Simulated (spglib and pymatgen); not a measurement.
## NaTe3 in P-3c1

Space group P-3c1 (No. 165); a = b = 9.090 Å, c = 22.124 Å, α = β = 90.00°, γ = 120.00°

| atom | site | symmetry | x | y | z |
|---|---|---|---|---|---|
| Na | 4c | 3.. | 0.0000 | 0.0000 | 0.1237 |
| Na | 4d | 3.. | 0.6667 | 0.3333 | 0.0409 |
| Na | 4d | 3.. | 0.3333 | 0.6667 | 0.2078 |
| Te | 12g | 1 | 0.3371 | 0.1309 | 0.2067 |
| Te | 12g | 1 | 0.1592 | 0.3290 | 0.0405 |
| Te | 12g | 1 | 0.0087 | 0.4800 | 0.1215 |

Task: Do the factor-group analysis of the Γ-point phonons.

Result: Point group -3m, 48 atoms in the primitive cell, 144 modes. Γ = 12A1g + 12A2g + 24Eg + 12A1u + 12A2u + 24Eu. Acoustic: A2u + Eu. IR active: 11A2u + 23Eu. Raman active: 12A1g + 24Eg. Silent: 12A2g + 12A1u. (Labels as in phonopy's character tables, standard setting.)

Task: Can this crystal be polar, piezoelectric or chiral, and how many independent tensor components has it?

Result: 
| Item | Result |
|---|---|
| Point group | -3m |
| Centre of inversion | yes |
| Chiral (Sohncke) group | no |
| Spontaneous polarisation | forbidden |
| Dielectric tensor | 2 independent; non-zero ε11, ε22, ε33 |
| Piezoelectric tensor | all zero |
| Elastic tensor | 6 independent; non-zero C11, C12, C13, C14, C22, C23, C24, C33, C44, C55, C56, C66 |

(Cartesian frame: a along x, b in the xy plane; Voigt indices.)

The structure is the DFT-relaxed one (GGA, GGA+U or r2SCAN) of Materials Project entry mp-28478. (spglib and pymatgen; tolerance 0.01 Å.)
